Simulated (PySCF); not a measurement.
Gas-phase reaction: 6 C₃H₄ (propyne) + C₂H₆ → 5 C₄H₆ (butadiene)

Energies from PySCF, thermal terms from the rigid-rotor harmonic-oscillator model, ideal gas at 1 bar. Table values come from the NASA 1993 polynomials. † marks an energy on the PBE0/def2-TZVP geometry and frequencies. All species are closed-shell singlets.

HF/def2-TZVP† gives ΔH°(298 K) = -438.2 kJ.

### Question
What does ωB97X-V/def2-TZVP† give, and where does the table lie?

### Answer
ωB97X-V/def2-TZVP†: -485.7 kJ. Table: -473.2 kJ.
